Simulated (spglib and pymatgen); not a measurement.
## CeAgSb₂ in P4/nmm

Space group P4/nmm, origin choice 1 (No. 129); a = b = 4.390 Å, c = 10.748 Å, α = β = γ = 90.00°

```csv
atom,site,symmetry,x,y,z
Ce,2c,4mm,0.5000,0.0000,0.2359
Ag,2b,-4m2,0.5000,0.5000,0.5000
Sb,2a,-4m2,0.0000,0.0000,0.0000
Sb,2c,4mm,0.0000,0.5000,0.3262
```

List all atoms of the conventional cell.

8 atoms, in fractional coordinates:

| atom | x | y | z |
|---|---|---|---|
| Ce | 0.0000 | 0.5000 | 0.7641 |
| Ce | 0.5000 | 0.0000 | 0.2359 |
| Ag | 0.0000 | 0.0000 | 0.5000 |
| Ag | 0.5000 | 0.5000 | 0.5000 |
| Sb | 0.0000 | 0.0000 | 0.0000 |
| Sb | 0.5000 | 0.5000 | 0.0000 |
| Sb | 0.0000 | 0.5000 | 0.3262 |
| Sb | 0.5000 | 0.0000 | 0.6738 |

Coordinates from mp-510280 of the Materials Project (computed, not measured). Analysis: spglib and pymatgen, 0.01 Å.
